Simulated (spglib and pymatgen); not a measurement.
NbNiTe$_{2}$: orthorhombic, a = 7.9829 Å, b = 7.5024 Å, c = 6.3390 Å, α = 90.00°, β = 90.00°, γ = 90.00°.

**Question.** Compute d for (-2 2 3) and (301) and their interplanar angle.

**Answer.** d(-2 2 3) = 1.672 Å, d(301) = 2.454 Å, angle between normals 94.6°; both lie in the zone [2 11 -6].

**Question.** Compute d for (123) and (0 -1 1) and their interplanar angle.

**Answer.** d(123) = 1.794 Å, d(0 -1 1) = 4.842 Å, angle between normals 70.1°; both lie in the zone [5 -1 -1].

**Question.** Compute d for (0 1 -1) and (302) and their interplanar angle.

**Answer.** d(0 1 -1) = 4.842 Å, d(302) = 2.038 Å, angle between normals 119.4°; both lie in the zone [2 -3 -3].

The structure is the DFT-relaxed one (GGA, GGA+U or r2SCAN) of Materials Project entry mp-20506. Worked out with spglib and pymatgen to 0.01 Å.
